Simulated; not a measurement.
Input for Mo(NH)(F)2(Cl)2 (Cl2F2HMoN), SMILES [NH]=[Mo]([F])([F])([Cl])[Cl], multiplicity 1, PBE0/def2-SVPD. Geometry: PBE-D3(BJ)/def2-SVP. The multiplicity is an assumed one; no other spin state was optimised. The structure was generated by enumeration; whether it is a known compound was not checked. The def2 effective core potentials stand for the cores of Mo; spin–orbit coupling is left out.

Input for the program:
```yaml
crystal:
  periodic: [false, false, false]
  atoms:
    - {symbol: Mo, position_ang: [-0.00000000, 0.00000000, 0.12555824]}
    - {symbol: N, position_ang: [-0.00000002, -0.00000001, 1.82162462]}
    - {symbol: H, position_ang: [-0.00000002, -0.00000001, 2.84776100]}
    - {symbol: F, position_ang: [1.81916940, -0.00000000, -0.29975026]}
    - {symbol: F, position_ang: [-1.81916939, -0.00000001, -0.29975029]}
    - {symbol: Cl, position_ang: [0.00000000, 2.24097757, -0.45520807]}
    - {symbol: Cl, position_ang: [0.00000001, -2.24097757, -0.45520808]}
basis:
  gaussian:
    orbitals: def2-SVPD
hamiltonian:
  xc: {name: PBE0}
```

Output:

```
WARN dft: RAYON_NUM_THREADS=1 ignored (pool sized by the plan → 1); use --threads N
Functional definition: PBE0
integrals: 0.12 GiB planned
1523 factors; their error is unknown
mean field: 1.00 GiB planned
mean field evaluation 1: about -33804.3683 eV, gradient 8.5e1 eV
mean field evaluation 2: about -33642.5302 eV, gradient 2.8e2 eV
mean field evaluation 4: about -33817.2184 eV, gradient 1.4e1 eV
mean field evaluation 8: about -33817.7022 eV, gradient 2.0e-1 eV
mean field evaluation 16: about -33817.9269 eV, gradient 3.9e-4 eV
mean field -33817.92690844 eV, -1242.7858912710 hartree, gradient 4.2e-5 eV, S^2 0.000000; 0 other end points of the search recorded, 0 dependent functions left out
reference -33817.92695166 eV, -1242.7858928595 hartree; 37, 37 occupied and 125, 125 virtual orbitals, 1523 factors
Total energy: -33817.92695166 eV, -1242.7858928595 hartree
```

Self-consistency was reached.
